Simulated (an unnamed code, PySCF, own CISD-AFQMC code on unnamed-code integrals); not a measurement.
Series Al-XY, Y = H, computed as singlets and as triplets. All species are isolated molecules in the gas phase. One relaxed conformer stands for each flexible species; it need not be the lowest. Strings in code marks are SMILES.

Quantity: adiabatic spin-state energy, in kcal/mol. HF references are unrestricted for open shells and restricted for singlets. The restricted reference of `[AlH2-]`, `[F][AlH-]`, `[AlH-][Cl]` and `[OH][AlH-]` is unstable towards unrestricted orbitals. AFQMC values (own CISD-AFQMC code on the unnamed code integrals) carry a statistical error of up to ±0.27 kcal/mol (one standard error) and the bias of the phaseless constraint. Levels without diffuse functions put anions too high.

Level 1: composite: frozen-core CCSD(T) with HF/aug-cc-pVQZ and the correlation energy extrapolated as X^-3 from aug-cc-pVTZ and aug-cc-pVQZ, plus phaseless AFQMC minus CCSD(T) in aug-cc-pVDZ // B3LYP-D3(BJ)/def2-TZVPD (unnamed code)
Level 2: HSE06/aug-cc-pVTZ // B3LYP-D3(BJ)/def2-TZVPD (unnamed code)
Level 3: PBE-D3(BJ)/def2-TZVPD // B3LYP-D3(BJ)/def2-TZVPD (PySCF)
Level 4: SVWN5/6-31G* // B3LYP-D3(BJ)/def2-TZVPD (PySCF)

```csv
species,level 1,level 2,level 3,level 4
`[F][AlH-]`: multiplicity 3 minus multiplicity 1,24.9,?,25.4,27.7
`[AlH-][Cl]`: multiplicity 3 minus multiplicity 1,25.7,21.3,24.3,?
`[AlH2-]`: multiplicity 3 minus multiplicity 1,13.6,9.34,13.1,13.3
`[OH][AlH-]`: multiplicity 3 minus multiplicity 1,?,20.0,25.0,?
```

**Question.** What belongs in the gaps?

**Answer.** 
- `[F][AlH-]`: multiplicity 3 minus multiplicity 1, level 2: 20.1
- `[AlH-][Cl]`: multiplicity 3 minus multiplicity 1, level 4: 26.4
- `[OH][AlH-]`: multiplicity 3 minus multiplicity 1, level 1: 24.4
- `[OH][AlH-]`: multiplicity 3 minus multiplicity 1, level 4: 27.6
